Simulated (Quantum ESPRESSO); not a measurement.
K₂NaScI₆, space group Fm-3m (No. 225):

```yaml
crystal:
  lattice:
    - [0.00000, 6.01520, 6.01520]
    - [6.01520, 0.00000, 6.01520]
    - [6.01520, 6.01520, 0.00000]
  atoms:
    - { symbol: K, position: [0.75000, 0.75000, 0.75000] }
    - { symbol: K, position: [0.25000, 0.25000, 0.25000] }
    - { symbol: Na, position: [0.50000, 0.50000, 0.50000] }
    - { symbol: Sc, position: [0.00000, 0.00000, 0.00000] }
    - { symbol: I, position: [0.75992, 0.24008, 0.24008] }
    - { symbol: I, position: [0.24008, 0.75992, 0.75992] }
    - { symbol: I, position: [0.24008, 0.75992, 0.24008] }
    - { symbol: I, position: [0.75992, 0.24008, 0.75992] }
    - { symbol: I, position: [0.24008, 0.24008, 0.75992] }
    - { symbol: I, position: [0.75992, 0.75992, 0.24008] }
```
Geometry: a computed entry of the Materials Project; it was not checked against measured cells. It is K2NaScI6 in Fm-3m; whether this form has been observed was not checked. Stability against distortions was not tested. The run has no spin polarisation.

```json
[
 {"site": "K", "Wyckoff letter": "c", "site symmetry": "-43m"},
 {"site": "Na", "Wyckoff letter": "b", "site symmetry": "m-3m"},
 {"site": "Sc", "Wyckoff letter": "a", "site symmetry": "m-3m"},
 {"site": "I", "Wyckoff letter": "e", "site symmetry": "4mm"}
]
```

Cores are frozen. I had no test against all-electron runs. Spin–orbit coupling is left out, a limit on I.

**Question.** Where does symmetry force the field gradient to vanish or to be axial, and what does PBE PAW (JTH datasets; density from pw.x of a modified build of Quantum ESPRESSO, gradients reconstructed from it by a script) give?

**Answer.** 
```json
[
 {"site": "K", "by symmetry": "vanishes (cubic site)", "Vzz (a.u.)": "0", "η_Q": "–"},
 {"site": "Na", "by symmetry": "vanishes (cubic site)", "Vzz (a.u.)": "0", "η_Q": "–"},
 {"site": "Sc", "by symmetry": "vanishes (cubic site)", "Vzz (a.u.)": "0", "η_Q": "–"},
 {"site": "I", "by symmetry": "axial, η = 0 (an axis of order 3 or more)", "Vzz (a.u.)": "2.184", "η_Q": "0.00"}
]
```
